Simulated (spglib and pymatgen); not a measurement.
**Zr3TePb4O13: one structure**

A powder of Zr₃TePb₄O₁₃ is trigonal.

Simulated powder pattern, Fe Kα, λ = 1.93735 Å (kinematic, ideal powder, no thermal factors, no anomalous dispersion; the 18 strongest lines at most, above 1 %, up to 2θ = 90°):

| 2θ (°) | I/Imax (%) |
|---|---|
| 17.74 | 5.7 |
| 17.76 | 7.1 |
| 34.37 | 4.1 |
| 34.39 | 4.5 |
| 35.92 | 33 |
| 35.96 | 100 |
| 41.75 | 50 |
| 45.67 | 2.8 |
| 45.69 | 3.2 |
| 45.72 | 5.3 |
| 55.15 | 2.7 |
| 60.50 | 29 |
| 60.55 | 27 |
| 72.40 | 15 |
| 72.45 | 29 |
| 72.48 | 14 |
| 76.15 | 3.6 |
| 76.25 | 12 |

**Question.** Assign Miller indices and find the cell.

**Answer.** Centring R, a = b = 7.685 Å, c = 18.849 Å, α = β = 90.00°, γ = 120.00°. Lines: 17.74° (0003), 17.76° (1 0 -1 1), 34.37° (1 1 -2 3), 34.39° (0 2 -2 1), 35.92° (0006), 35.96° (2 0 -2 2), 41.75° (0 2 -2 4), 45.67° (1 0 -1 7), 45.69° (2 0 -2 5), 45.72° (2 1 -3 1), 55.15° (1 2 -3 5), 60.50° (2 0 -2 8), 60.55° (2 2 -4 0), 72.40° (0 2 -2 10), 72.45° (2 2 -4 6), 72.48° (0 4 -4 2), 76.15° (0 0 0 12), 76.25° (4 0 -4 4). The structure behind the pattern has space group R3m, hexagonal axes (No. 160); the lines alone need not fix it.

The structure is the DFT-relaxed one (GGA, GGA+U or r2SCAN) of Materials Project entry mp-1215669. Analysis: spglib and pymatgen, 0.01 Å.
